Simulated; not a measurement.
## Stack of 2H-WSTe under 2H-MoSSe, upper layer turned by 180° in a perpendicular field

Aim: how the stack of 2H-WSTe under 2H-MoSSe, upper layer turned by 180° screens a field along its normal, and what the field does to its bands. A positive field points along +c.

Main program and level: unnamed code; plane-wave DFT, PBE-D3(BJ), built-in PAW.

## 1. Starting point

The cell holds 6 atoms: 1 Te, 1 W, 2 S, 1 Se and 1 Mo. Its edges and angles: a = 3.308 Å, b = 3.307 Å, c = 51.357 Å, α = 90.0°, β = 90.0°, γ = 120.0°. Regions: layer 1: 2H-WSTe, 3 atoms (1 Te, 1 W and 1 S); layer 2: 2H-MoSSe, 3 atoms (1 Se, 1 Mo and 1 S). Vacuum lies along c.

## 2. Relaxing the slab

The starting cell is a guess, so the in-plane lattice and the atoms are relaxed first, with the slab cut off from its images along the normal.

input.yaml

```yaml
crystal:
  lattice:
    - [3.3075, 0.0, 0.0]
    - [-1.65375, 2.864379023, 0.0]
    - [0.0, 0.0, 51.3567215722]
  atoms:
    - { symbol: Te, position: [0.3333333333, 0.6666666667, 0.4011159468] }
    - { symbol: W, position: [0.0, 0.0, 0.4419310275] }
    - { symbol: S, position: [0.3333333333, 0.6666666667, 0.4734268358] }
    - { symbol: Se, position: [0.0, 0.0, 0.5328153619] }
    - { symbol: Mo, position: [0.3333333333, 0.6666666667, 0.5680283859] }
    - { symbol: S, position: [0.0, 0.0, 0.5988840532] }
  periodic: [true, true, false]
kpoints:
  mp_grid: { grid: [12, 12, 1] }
hamiltonian:
  xc: pbe
  dispersion: d3bj
scf:
  occupations: { method: fermi_dirac, width: 0.05 }
  convergence: { dr2_threshold: 1.0e-09 }
relax:
  f_tol: 0.004
  max_steps: 90
  cell: {}
output:
  write_potential: true
  write_density: true
  volumetric_format: npy
```

On the command line:

```sh
dft run input.yaml --threads 2 --pin off --max-ram 4096MiB --backend cpu --events-out ev --progress --plain --runs-dir out
```

Numbers of over 12 decimals in the logs are rounded to 6 here.

What it wrote:

```text
Warning: relax.cell: scf.convergence.dr2_threshold = 1e-9 eV is looser than the 1.47676522317e-10 eV advised for a relaxation that steers and ends on the stress (1e-10 eV for each atom of the cell: 6, times the square of relax.cell.stress_2d_tol = 0.05 N/m over 20.2 Å (the atoms' height at the walk's start and 5 Å past either face), 2.481e-2 GPa, over a crystal's default 0.05). What an SCF threshold leaves in a stress goes as its square root, and in the free energy as the threshold itself, and one threshold admits the most on a small cell: [figures from the program's tests cut] Set scf.convergence.dr2_threshold to 1.47676522317e-10 eV or tighter. [rest of the remark cut]
Engine: dft, aarch64-unknown-linux-gnu
Pseudopotentials: kind: paw
Pseudopotential: Te, paw, valence charge 16, recommended cutoff 420 eV (normal), Te.paw
Pseudopotential: W, paw, valence charge 14, recommended cutoff 420 eV (normal), W.paw
Pseudopotential: S, paw, valence charge 6, recommended cutoff 420 eV (normal), S.paw
Pseudopotential: Se, paw, valence charge 16, recommended cutoff 420 eV (normal), Se.paw
Pseudopotential: Mo, paw, valence charge 14, recommended cutoff 420 eV (normal), Mo.paw
Functional definition: PBE
  parameter kappa = 0.804
  parameter beta = 0.066725
  exchange = pbe_x(kappa = kappa, mu = beta*pi^2/3)
  correlation = pbe_c(beta = beta)
Crystal: 6 atoms, lattice volume = 486.550 Å³
Basis set: ecut = 420 eV, 9663 PW (Γ), exchange–correlation on 48×48×720 points (8 copies of the dense FFT grid, shifted against one another)
Bands: 44, of which v1, the nominal top of the filled ones, is band 36 counted from 1 (35 counted from 0)
Symmetry: 6 space group operations
Space group: P3m1 (ITA 156), of the structure as read, at distance tolerance 7.9e-5 Å
k-points: 19 of 144 (time reversal used)
Non-local potential: Te, projectors of the file, l = 0: 2, l = 1: 2, l = 2: 2, l = 3: 2
Non-local potential: W, projectors of the file, l = 0: 3, l = 1: 2, l = 2: 2, l = 3: 1
Non-local potential: S, projectors of the file, l = 0: 2, l = 1: 2, l = 2: 2
Non-local potential: Se, projectors of the file, l = 0: 2, l = 1: 2, l = 2: 3, l = 3: 1
Non-local potential: Mo, projectors of the file, l = 0: 3, l = 1: 2, l = 2: 2, l = 3: 1
PAW form: soft (Blöchl's): semilocal exchange-correlation on the pseudo side does not see the compensation charge
PAW one-centre angular grid: Te, 590 points (default); XC on 64 Gauss nodes
PAW one-centre angular grid: W, 590 points (default); XC on 64 Gauss nodes
PAW one-centre angular grid: S, 110 points (default); XC on 64 Gauss nodes
PAW one-centre angular grid: Se, 590 points (default); XC on 64 Gauss nodes
PAW one-centre angular grid: Mo, 590 points (default); XC on 64 Gauss nodes
Initial density: superposition of atomic densities (neutral atoms: chi_scale 0, normalization atom), corrected by the library's trained network
Initial wavefunctions: pseudopotential atomic-orbital guess
Functional: x = pbe(κ = 0.804, μ = 0.219515), c = pbe(β = 0.066725)
SCF iter   1: F=—  HF=-29599.227787 eV  |F-HF|=—  |Δ(HF+E_count)|=         —  Δρ=3.07e-3  dr2=9.99e-2  ethr=1.77e-3  ⟨swp⟩=16.7  Hψ=5454  notcnv=0
preconditioner: auto → Resta (q_TF=auto, 1.984 Å⁻¹)  ε∞=2.8  [insulator: Δε(μ)=0.625 eV  Ē_g=7.439 eV  σ=0.050 eV  W_gap=1.00  n_scr=32 (ndim 8)  ℏωp=10.1 eV  f_vac=0.727  D(μ)=0.01/eV (n_scr^D=0)  ε∞_Penn≈2.8  vacuum switching on, ρ_ref=4.0e-3 e/Å³]
SCF iter   2: F=—  HF=-29599.244868 eV  |F-HF|=—  |Δ(HF+E_count)|=   1.71e-2  Δρ=2.46e-3  dr2=2.86e-1  ethr=1.39e-4  ⟨swp⟩=4.2  Hψ=2047  notcnv=0  defer=40
SCF iter   3: F=—  HF=-29599.228389 eV  |F-HF|=—  |Δ(HF+E_count)|=   1.65e-2  Δρ=1.28e-3  dr2=2.11e-2  ethr=1.39e-4  ⟨swp⟩=3.4  Hψ=1407  notcnv=0  defer=40
SCF iter   4: F=—  HF=-29599.229907 eV  |F-HF|=—  |Δ(HF+E_count)|=   1.52e-3  Δρ=5.84e-4  dr2=4.92e-3  ethr=2.93e-5  ⟨swp⟩=2.6  Hψ=1327  notcnv=0  defer=35
SCF iter   5: F=—  HF=-29599.229685 eV  |F-HF|=—  |Δ(HF+E_count)|=   2.22e-4  Δρ=1.84e-4  dr2=2.38e-4  ethr=6.84e-6  ⟨swp⟩=2.9  Hψ=1297  notcnv=0  defer=35
SCF iter   6: F=—  HF=-29599.229742 eV  |F-HF|=—  |Δ(HF+E_count)|=   5.71e-5  Δρ=9.17e-5  dr2=2.07e-4  ethr=3.30e-7  ⟨swp⟩=3.3  Hψ=1650  notcnv=0  defer=35
SCF iter   7: F=—  HF=-29599.229738 eV  |F-HF|=—  |Δ(HF+E_count)|=   3.62e-6  Δρ=4.27e-5  dr2=2.58e-5  ethr=2.87e-7  ⟨swp⟩=2.7  Hψ=1074  notcnv=0  defer=35
SCF iter   8: F=—  HF=-29599.229620 eV  |F-HF|=—  |Δ(HF+E_count)|=   1.19e-4  Δρ=2.59e-5  dr2=5.65e-6  ethr=3.59e-8  ⟨swp⟩=3.1  Hψ=1300  notcnv=0  defer=35
SCF iter   9: F=—  HF=-29599.229491 eV  |F-HF|=—  |Δ(HF+E_count)|=   1.29e-4  Δρ=1.48e-5  dr2=2.69e-6  ethr=7.85e-9  ⟨swp⟩=2.7  Hψ=1376  notcnv=0  defer=35
SCF iter  10: F=—  HF=-29599.229491 eV  |F-HF|=—  |Δ(HF+E_count)|=   4.52e-7  Δρ=5.21e-6  dr2=1.66e-7  ethr=3.74e-9  ⟨swp⟩=2.7  Hψ=1210  notcnv=0  defer=35
SCF iter  11: F=—  HF=-29599.229492 eV  |F-HF|=—  |Δ(HF+E_count)|=   1.33e-7  Δρ=2.46e-6  dr2=1.92e-7  ethr=2.31e-10  ⟨swp⟩=3.3  Hψ=1583  notcnv=0  defer=35
SCF iter  12: F=—  HF=-29599.229492 eV  |F-HF|=—  |Δ(HF+E_count)|=   2.94e-9  Δρ=1.13e-6  dr2=4.34e-8  ethr=2.31e-10  ⟨swp⟩=2.7  Hψ=1043  notcnv=0  defer=35
SCF iter  13: F=—  HF=-29599.229492 eV  |F-HF|=—  |Δ(HF+E_count)|=  9.39e-10  Δρ=7.20e-7  dr2=8.76e-9  ethr=6.02e-11  ⟨swp⟩=3.1  Hψ=1205  notcnv=0  defer=35
SCF iter  14: F=-29599.229492 eV  HF=-29599.229492 eV  |F-HF|=2.30e-9  |Δ(HF+E_count)|=  1.71e-10  Δρ=1.89e-7  dr2=1.97e-10  ethr=1.39e-12  ⟨swp⟩=11.3  Hψ=7102  notcnv=0
SCF 1 converged in 14 iterations: F = -29599.229492 eV  dr2 = 1.97e-10
  greatest PAW one-centre occupation: 1.000 electrons in one spin orbital (limit 2), on the Se atom at site 3 (counted from 0), in its partial waves of l = 2
relax step   1: F+E_penalty+E_count = -29599.22949159 eV  Δ(F+E_penalty+E_count) = +0.000e0 eV  max|allowed force component| = 1.961e0 eV/Å  Δτ_max = 0.0000 Å  P = -10.163 N/m  Ω = 486.550 Å³  fix = [c, alpha, beta]  reactions: c +0.000 N/m  (14 SCF iters, accepted)
Crystal: 6 atoms, lattice volume = 479.863 Å³
Basis set: ecut = 420 eV, 9531 PW (Γ), exchange–correlation on 48×48×720 points (8 copies of the dense FFT grid, shifted against one another)
Initial density: handed on by an earlier stage of this run
Initial wavefunctions: those handed on with the density
iter 1 solved again at ethr=4.82e-4 eV; its pass at ethr=3.10e-3 eV (dr2=3.47e-1 eV) is discarded
SCF iter   1: F=—  HF=-29599.711613 eV  |F-HF|=—  |Δ(HF+E_count)|=         —  Δρ=6.29e-3  dr2=3.55e-1  ethr=4.82e-4  ⟨swp⟩=2.0  Hψ=5962  notcnv=0
[...]
SCF iter   8: F=—  HF=-29599.737213 eV  |F-HF|=—  |Δ(HF+E_count)|=   3.75e-4  Δρ=6.63e-5  dr2=2.88e-5  ethr=1.51e-6  ⟨swp⟩=3.0  Hψ=1585  notcnv=0  defer=31
SCF iter   9: F=—  HF=-29599.737239 eV  |F-HF|=—  |Δ(HF+E_count)|=   2.57e-5  Δρ=3.97e-5  dr2=1.64e-5  ethr=3.99e-8  ⟨swp⟩=3.8  Hψ=1889  notcnv=0  defer=31
SCF iter  10: F=—  HF=-29599.737239 eV  |F-HF|=—  |Δ(HF+E_count)|=   6.14e-7  Δρ=1.41e-5  dr2=1.45e-6  ethr=2.28e-8  ⟨swp⟩=2.8  Hψ=1137  notcnv=0  defer=31
SCF iter  11: F=—  HF=-29599.737106 eV  |F-HF|=—  |Δ(HF+E_count)|=   1.34e-4  Δρ=4.39e-6  dr2=2.27e-7  ethr=2.01e-9  ⟨swp⟩=3.2  Hψ=1705  notcnv=0  defer=31
SCF iter  12: F=—  HF=-29599.737106 eV  |F-HF|=—  |Δ(HF+E_count)|=   8.33e-8  Δρ=1.51e-6  dr2=7.17e-8  ethr=3.15e-10  ⟨swp⟩=3.0  Hψ=1451  notcnv=0  defer=31
SCF iter  13: F=—  HF=-29599.737106 eV  |F-HF|=—  |Δ(HF+E_count)|=   5.97e-9  Δρ=9.71e-7  dr2=3.24e-8  ethr=9.95e-11  ⟨swp⟩=3.0  Hψ=1274  notcnv=0  defer=31
SCF iter  14: F=—  HF=-29599.737106 eV  |F-HF|=—  |Δ(HF+E_count)|=   1.35e-9  Δρ=5.51e-7  dr2=7.35e-9  ethr=4.49e-11  ⟨swp⟩=2.6  Hψ=1071  notcnv=0  defer=31
SCF iter  15: F=-29599.737106 eV  HF=-29599.737106 eV  |F-HF|=1.42e-10  |Δ(HF+E_count)|=   1.43e-9  Δρ=1.87e-7  dr2=3.77e-10  ethr=1.39e-12  ⟨swp⟩=11.6  Hψ=7473  notcnv=0
SCF 3 converged in 15 iterations: F = -29599.737106 eV  dr2 = 3.77e-10
relax step   3: F+E_penalty+E_count = -29599.73710574 eV  Δ(F+E_penalty+E_count) = -8.296e-2 eV  max|allowed force component| = 2.070e-1 eV/Å  Δτ_max = 0.1926 Å  P = -0.376 N/m  Ω = 475.183 Å³  energy of the carried Pulay correction = +4.391e-4 eV  fix = [c, alpha, beta]  reactions: c -0.000 N/m  (15 SCF iters, accepted)
[...]
relax step   4: F+E_penalty+E_count = -29599.74030927 eV  Δ(F+E_penalty+E_count) = -3.204e-3 eV  max|allowed force component| = 2.216e-2 eV/Å  Δτ_max = 0.0229 Å  P = -0.167 N/m  Ω = 476.394 Å³  energy of the carried Pulay correction = +3.919e-4 eV  fix = [c, alpha, beta]  reactions: c -0.000 N/m  (11 SCF iters, accepted)
[...]
relax step   5: F+E_penalty+E_count = -29599.74029419 eV  Δ(F+E_penalty+E_count) = +1.508e-5 eV  max|allowed force component| = 2.118e-2 eV/Å  Δτ_max = 0.0188 Å  P = +0.055 N/m  Ω = 476.085 Å³  energy of the carried Pulay correction = +4.039e-4 eV  fix = [c, alpha, beta]  (11 SCF iters, rejected (line search))
[...]
relax step   6: F+E_penalty+E_count = -29599.74042230 eV  Δ(F+E_penalty+E_count) = -1.130e-4 eV  max|allowed force component| = 1.669e-3 eV/Å  Δτ_max = 0.0064 Å  P = -0.029 N/m  Ω = 476.135 Å³  energy of the carried Pulay correction = +4.020e-4 eV  fix = [c, alpha, beta]  reactions: c -0.000 N/m  (11 SCF iters, accepted)
Initial wavefunctions: pseudopotential atomic-orbital guess (no wavefunctions were taken with the density)
iter 1 solved again at ethr=1.34e-7 eV; its pass at ethr=3.10e-3 eV (dr2=9.63e-5 eV) is discarded
SCF iter   1: F=—  HF=-29599.740121 eV  |F-HF|=—  |Δ(HF+E_count)|=         —  Δρ=1.59e-5  dr2=1.68e-7  ethr=1.34e-7  ⟨swp⟩=6.7  Hψ=9775  notcnv=0
preconditioner: auto → Resta (q_TF=auto, 1.991 Å⁻¹)  ε∞=2.6  [insulator: Δε(μ)=0.582 eV  Ē_g=7.954 eV  σ=0.050 eV  W_gap=0.99  n_scr=32 (ndim 8)  ℏωp=10.2 eV  f_vac=0.737  D(μ)=0.01/eV (n_scr^D=0)  ε∞_Penn≈2.6  vacuum switching on, ρ_ref=4.6e-3 e/Å³]
SCF iter   2: F=—  HF=-29599.739987 eV  |F-HF|=—  |Δ(HF+E_count)|=   1.34e-4  Δρ=8.12e-6  dr2=4.35e-8  ethr=2.34e-10  ⟨swp⟩=4.8  Hψ=2572  notcnv=0
SCF iter   3: F=—  HF=-29599.739987 eV  |F-HF|=—  |Δ(HF+E_count)|=   4.50e-8  Δρ=1.45e-6  dr2=2.56e-8  ethr=6.04e-11  ⟨swp⟩=3.1  Hψ=1726  notcnv=0
SCF iter   4: F=—  HF=-29599.739987 eV  |F-HF|=—  |Δ(HF+E_count)|=  5.97e-10  Δρ=8.01e-7  dr2=1.40e-8  ethr=3.56e-11  ⟨swp⟩=2.9  Hψ=1383  notcnv=0
SCF iter   5: F=—  HF=-29599.739987 eV  |F-HF|=—  |Δ(HF+E_count)|=  6.08e-10  Δρ=3.98e-7  dr2=1.63e-9  ethr=1.94e-11  ⟨swp⟩=1.9  Hψ=995  notcnv=0
SCF iter   6: F=-29599.739987 eV  HF=-29599.739987 eV  |F-HF|=3.13e-10  |Δ(HF+E_count)|=  5.46e-11  Δρ=1.52e-7  dr2=9.15e-11  ethr=1.39e-12  ⟨swp⟩=16.4  Hψ=6736  notcnv=0
SCF 7 converged in 6 iterations: F = -29599.739987 eV  dr2 = 9.15e-11
relax step   7: F+E_penalty+E_count = -29599.73998694 eV  Δ(F+E_penalty+E_count) = +4.354e-4 eV  max|allowed force component| = 1.675e-3 eV/Å  Δτ_max = 0.0000 Å  P = -0.025 N/m  Ω = 476.135 Å³  fix = [c, alpha, beta]  reactions: c -0.000 N/m  stress off target by 2.52e-2 N/m on what of the cell is left free  SCF on the basis re-selected at this cell (its energy is not comparable with the rows above)  (6 SCF iters)
basis re-selected at this cell: Δ(F+E_penalty+E_count) = +4.354e-4 eV, ΔP = +0.003 N/m vs the last step (what re-selecting the basis moved, of the pressure what is left beyond the Pulay correction that the steps carried, after the strain that the cell walked since its last selection, with what the two solves' SCF thresholds leave and, on support functions, any second-order correction that the steps lacked; it is no m [...]
SCF converged after 6 iterations
Free energy (F): -29599.739987 eV
Harris-Foulkes:  -29599.739987 eV  (|F-HF|=3.13e-10)
Internal energy: -29599.739861 eV  (E = F + TS)
E sigma→0 (E₀):  -29599.739924 eV
Entropy (-TS):   -0.000126 eV (-0.021 meV/atom)
Fermi energy:    -4.391903 eV
--- Per-component energies (eV) ---
  E_band       = -2103.305663
  E_kinetic    = 1408.416948
  E_local      = -456910.045175  (includes V_loc(G=0)·N_el)
  E_nonlocal   = -704.901803
  E_hartree    = 227695.900364
  E_xc         = -875.134722
  E_vxc        = -847.780113  (∫ρ·V_xc dr)
  E_paw        = -19538.600725  (= ΣΔE_a)
  E_vpaw       = -440.794390  (= ΣTr[D̂ρ^β])
  E_aug_tail   = -0.000805  (compensation charges beyond the density's cutoff)
  E_ewald      = 219327.049000
  E_disp       = -2.422943  (pairwise vdW)
  E_smearing   = -0.000126  (= −TS)
  E_closure    = -0.000000  (closes the sum)
  Σ components = -29599.739987   (vs F -29599.739987, Δ=0.00e0)
--- Forces (eV/Å), atoms counted from 1 ---
  atom   1  Te    -0.00000000    -0.00000000     0.00101587
  atom   2  W      0.00000000     0.00000000     0.00167546
  atom   3  S     -0.00000000     0.00000000    -0.00128397
  atom   4  Se     0.00000000     0.00000000    -0.00112836
  atom   5  Mo     0.00000000     0.00000000     0.00110965
  atom   6  S     -0.00000000     0.00000000    -0.00138597
  max |Σ_I F_I| component: 2.67e-6 eV/Å
--- 2D stress c σ (N/m, compression-positive) ---
       -0.025231       0.000000       0.000000
        0.000000      -0.025231      -0.000000
        0.000000      -0.000000      -0.000000
  P = ½ c Tr σ = -0.0252 N/m
--- Band table (eV; the first three rows and the last of 19) ---
  k-point 0: bands = [... 32 lower, -6.0337, -6.0337, -5.2130, -4.6234, -2.4990, -2.4990, -2.2152, -2.2152, ... 4 higher]
  k-point 1: bands = [... 32 lower, -6.1354, -6.1345, -5.2155, -4.7812, -2.5628, -2.4396, -2.3751, -2.1899, ... 4 higher]
  k-point 2: bands = [... 32 lower, -6.2827, -6.1558, -5.5068, -5.1519, -3.2044, -2.7767, -2.5435, -2.4395, ... 4 higher]
  k-point 18: bands = [... 32 lower, -7.4898, -6.9966, -5.6173, -5.0146, -3.7033, -3.5082, -3.0358, -2.0444, ... 4 higher]
  the weakly bound empty levels are not read free of the cell's end (no_gap_told)
--- Relaxed structure (6 steps of the walk, 5 accepted, 1 SCFs on fresh bases) ---
  F+E_penalty+E_count = -29599.73998694 eV   max|allowed force component| = 1.675e-3 eV/Å   (the final SCF, on the basis selected at the relaxed cell)
  cell:  # Å, volume = 476.1352 Å³
    - [3.271909, 0.0, 0]
    - [-1.635954, 2.833556, 0]
    - [0, 0, 51.3567215722]
  atoms:
    - { symbol: Te, position: [0.333333, 0.666667, 0.406715] }
    - { symbol: W, position: [0, -2.7755575615628914e-17, 0.444533] }
    - { symbol: S, position: [0.333333, 0.666667, 0.473884] }
    - { symbol: Se, position: [0, -2.7755575615628914e-17, 0.531942] }
    - { symbol: Mo, position: [0.333333, 0.666667, 0.564813] }
    - { symbol: S, position: [0, -2.7755575615628914e-17, 0.594314] }
```

It took 3.3 min on 2 threads of Arm Neoverse V1, shared host; peak memory 0.86 GiB; 6.6 min of CPU time.

Relaxation path:

```
step  energy less that of the first step (eV)  largest force component (eV/Å)  volume (Å³)
   1                                   0.0000                          1.9606       486.55
   2                                  -0.4247                          1.2144       479.86
   3                                  -0.5076                          0.2070       475.18
   4                                  -0.5108                          0.0222       476.39
   5                                  -0.5108                          0.0212       476.08
   6                                  -0.5109                          0.0017       476.14
  7*                                  -0.5105                          0.0017       476.14
```

Relaxation steps marked * repeat the geometry before them on a plane-wave basis chosen anew for their cell, so energy and pressure can jump there. Relaxation step 5 was tried and not accepted.

The run keeps the 6 symmetry operations that it works with, so distortions that break them were not tested.

```
cell as run  before  after  change
      a (Å)   3.308  3.272  -1.1 %
      b (Å)   3.307  3.272  -1.1 %
```

The atoms that moved most (Å, along periodic axes as changes of fractional coordinates times the final cell, across vacuum about the mean position):

```
atom     dx     dy      dz  length
 Te1  0.000  0.000   0.288   0.288
  S6  0.000  0.000  -0.235   0.235
 Mo5  0.000  0.000  -0.165   0.165
  W2  0.000  0.000   0.134   0.134
 Se4  0.000  0.000  -0.045   0.045
  S3  0.000  0.000   0.024   0.024
```

The relaxed structure:

```xyz
6
Lattice="3.2719 0.0000 0.0000 -1.6360 2.8336 0.0000 0.0000 0.0000 51.3567" Properties=species:S:1:pos:R:3
Te    0.0000    1.8890   20.8875
W     0.0000    0.0000   22.8297
S     0.0000    1.8890   24.3372
Se    0.0000    0.0000   27.3188
Mo    0.0000    1.8890   29.0070
S     0.0000    0.0000   30.5220
```

This step gave:

| Item | Value |
| --- | --- |
| energy at zero smearing | -29599.7399 eV |

The lattice constant a goes from 3.308 to 3.272 Å.

(Part 1 of 2 ends here.)

[Logs are printed without paths, hosts, clocks, repeated set-up lines and the standing remarks that a program may print on its own settings, such as how far it seeks lower states.]

[Hosts, paths, dates, database ids (printed as entryN), source tags and the programs' standing remarks are cut or masked in the printed files.]

[Maps of the electrostatic potential energy from the program leave out the sawtooth potential of an applied field or a dipole correction, so their vacuum need not be flat; planar profiles and work functions include it.]
